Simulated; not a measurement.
Input (CCSD(T,full)/cc-pwCVTZ):
A basis named .json is the Basis Set Exchange file of that set.

Input for the program:
```yaml
crystal:
  periodic: [false, false, false]
  atoms:
    - {symbol: C, position_ang: [-0.05708268, 0.68111104, 0.00948209]}
    - {symbol: C, position_ang: [-0.04523983, -0.83840280, -0.01842445]}
    - {symbol: O, position_ang: [0.96314195, 1.39992048, 0.08265507]}
    - {symbol: H, position_ang: [-1.01167625, 1.20910978, -0.03638771]}
    - {symbol: O, position_ang: [-1.10523306, -1.38123355, -0.09061027]}
    - {symbol: H, position_ang: [0.93367193, -1.34600616, 0.02925089]}
    - {symbol: H, position_ang: [1.82866830, 0.93115153, 0.12443260]}
basis:
  gaussian:
    orbitals: cc-pwCVTZ.json
total_charge: 1
magnetization: {spin_polarized: false}
correlation: {method: ccsd_t, frozen_orbitals: {C: 0, H: 0, O: 0}}
```

Output:

```
Functional definition: HF
integrals: 0.98 GiB planned
1279 factors; integrals over basis functions are off by at most 1.0e-3 eV
mean field: 0.77 GiB planned
mean field evaluation 1: about -6170.3301 eV, gradient 5.5e1 eV
mean field evaluation 2: about -6170.3360 eV, gradient 5.5e1 eV
mean field evaluation 4: about -6175.7416 eV, gradient 4.8e0 eV
mean field evaluation 8: about -6175.8333 eV, gradient 8.0e-1 eV
mean field evaluation 16: about -6172.7399 eV, gradient 4.4e1 eV
mean field -6175.83839233 eV, -226.9578747847 hartree, gradient 8.6e-6 eV, S^2 0.000000; 0 other end points of the search recorded, 0 dependent functions left out; unrestricted orbitals would lower it
reference -6175.83839233 eV, -226.9578747847 hartree; 15, 15 occupied and 199, 199 virtual orbitals, 1279 factors
second order -26.22575816 eV of doubles, -0.00000000 eV of singles
coupled cluster: 2.68 GiB planned
cycle   1  -25.99808858 eV  change    2.3e-1 eV  update   1.2e-1
cycle   2  -26.62720866 eV  change   -6.3e-1 eV  update   3.9e-2
cycle   3  -26.79586183 eV  change   -1.7e-1 eV  update   2.1e-2
cycle   4  -26.77207312 eV  change    2.4e-2 eV  update   6.2e-3
cycle   5  -26.76891543 eV  change    3.2e-3 eV  update   2.9e-3
cycle   6  -26.77134288 eV  change   -2.4e-3 eV  update   1.1e-3
cycle   7  -26.77093722 eV  change    4.1e-4 eV  update   3.7e-4
cycle   8  -26.77066616 eV  change    2.7e-4 eV  update   1.4e-4
cycle   9  -26.77067010 eV  change   -3.9e-6 eV  update   5.2e-5
cycle  10  -26.77069359 eV  change   -2.3e-5 eV  update   2.1e-5
coupled cluster: 2.70 GiB planned
perturbative correction -0.99814917 eV, -0.0366813055 hartree
Total energy: -6203.60723510 eV, -227.9783609339 hartree
```

It need not be the lowest isomer of its formula.
